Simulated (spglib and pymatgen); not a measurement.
**Ba2Er(CuO2)4 structure problem**

```cif
data_Ba4Cu8Er2O16
_chemical_formula_sum 'Ba4 Er2 Cu8 O16'
_space_group_name_H-M_alt 'Cmmm'
_space_group_IT_number 65
_space_group_name_Hall '-C 2 2'
_cell_length_a 3.89120
_cell_length_b 27.46397
_cell_length_c 3.87346
_cell_angle_alpha 90.000
_cell_angle_beta 90.000
_cell_angle_gamma 90.000
loop_
_atom_site_label
_atom_site_type_symbol
_atom_site_symmetry_multiplicity
_atom_site_Wyckoff_symbol
_atom_site_fract_x
_atom_site_fract_y
_atom_site_fract_z
_atom_site_occupancy
Ba1 Ba 4 j 0.50000 0.13540 0.50000 1
Er1 Er 2 c 0.00000 0.50000 0.50000 1
Cu1 Cu 4 i 0.00000 0.06058 0.00000 1
Cu2 Cu 4 i 0.00000 0.21256 0.00000 1
O1 O 4 i 0.00000 0.28154 0.00000 1
O2 O 4 i 0.00000 0.44889 0.00000 1
O3 O 4 j 0.50000 0.44879 0.50000 1
O4 O 4 i 0.00000 0.14518 0.00000 1
```

Problem. Compute the powder pattern for Cu Kα radiation (λ = 1.54184 Å).

Solution. Simulated powder pattern, Cu Kα, λ = 1.54184 Å (kinematic, ideal powder, no thermal factors, no anomalous dispersion; the 30 strongest lines at most, above 1 %, up to 2θ = 90°):

```
2θ (°)  I/Imax (%)       hkl
------  ----------  --------
6.44            72     (020)
19.39          8.5     (060)
23.09           16     (110)
23.87           21     (021)
25.95          6.5     (080)
26.42           12     (041)
30.23           41     (061)
32.41           94     (170)
32.79          100     (111)
34.10          7.8     (131)
34.92           65     (081)
37.45           13     (190)
40.09           19     (171)
44.39           11     (191)
46.28           19  (0 14 0)
46.69           31     (200)
46.91           30     (002)
54.83          7.8  (1 13 1)
56.63           14     (261)
58.17           36     (172)
59.61           27     (281)
60.81           29  (1 15 1)
67.84           11  (2 14 0)
68.02           11  (0 14 2)
68.34           18     (202)
77.51          7.7     (370)
77.72          8.5     (311)
78.06          8.4     (113)
79.27          5.8     (083)
86.55           12  (2 14 2)
```

Coordinates from mp-6583 of the Materials Project (computed, not measured). Analysis: spglib and pymatgen, 0.01 Å.
